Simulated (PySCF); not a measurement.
Gas-phase reaction: Al2H6 + 2 C3H4 (propyne) → 2 AlCH3 + 2 C2H4

Energies from PySCF, thermal terms from the rigid-rotor harmonic-oscillator model, ideal gas at 1 bar. † marks an energy on the PBE0/def2-TZVP geometry and frequencies; other levels use their own. MP2 and CCSD(T) freeze the core. 6-31G* has spherical d functions here. All species are closed-shell singlets. Al2H6, AlCH3: computed as isolated molecules; such fragments, hydroxides, amides, oligomers or adducts are transient or little studied in the gas. MP2 isn't extrapolated to the basis-set limit; its ΔH°(298 K) is 18.3 kJ in def2-SVP and 8.5 kJ in def2-TZVPP. CCSD(T) isn't extrapolated to the basis-set limit; its ΔH°(298 K) is -21.8 kJ in def2-SVP and -26.8 kJ in def2-TZVPP. The harmonic model lacks anharmonicity and excited electronic states, which grow with temperature; levels with a mode under 35 cm⁻¹ are left out.

| level | ΔE electronic, kJ | ΔH°(298 K), kJ | ΔS°(298 K), J/K | ΔG°(1000 K), kJ |
|---|---|---|---|---|
| BLYP/def2-TZVP† | -79 | -40 | 149 | -176 |
| CCSD(T)/def2-SVP† | -62 | -22 | 149 | -158 |
| HF/6-31G* | -86 | -43 | 152 | -182 |
| M06-2X/def2-TZVP† | -79 | -40 | 149 | -176 |
| MP2/def2-TZVPP† | -31 | 8 | 149 | -128 |
| PBE/def2-SVP | -63 | -25 | 149 | -162 |
| ωB97M-V/def2-TZVP† | -71 | -31 | 149 | -168 |
| ωB97X-V/def2-TZVP† | -44 | -5 | 149 | -141 |
ΔH° is lowest at HF/6-31G* and highest at MP2/def2-TZVPP†. No reference value is set beside these.
